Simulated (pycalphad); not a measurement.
# Phase fractions of Cr-42.31Cu (wt.%)

CALPHAD calculation (pycalphad, COST 507 light-alloy database (1999)), 1 atm. The data set is of 1999 and partly superseded. Phase fractions are per mole of atoms. Kinetics are ignored, which matters at the lower temperatures.

```tsv
T (°C)	liquid	bcc	fcc
1627	1.000	-	-
1527	0.577	0.423	-
1427	0.426	0.574	-
1327	0.401	0.599	-
1227	0.390	0.610	-
1127	?	?	-
1027	-	?	?
927	-	0.624	0.376
827	-	0.625	0.375
727	-	0.625	0.375
627	-	0.625	0.375
527	-	0.625	0.375
427	-	0.625	0.375
327	-	0.625	0.375
227	-	0.625	0.375
```

Question: Fill in the missing entries.

Answer: 
- 1127, liquid: 0.384
- 1127, bcc: 0.616
- 1027, bcc: 0.623
- 1027, fcc: 0.377
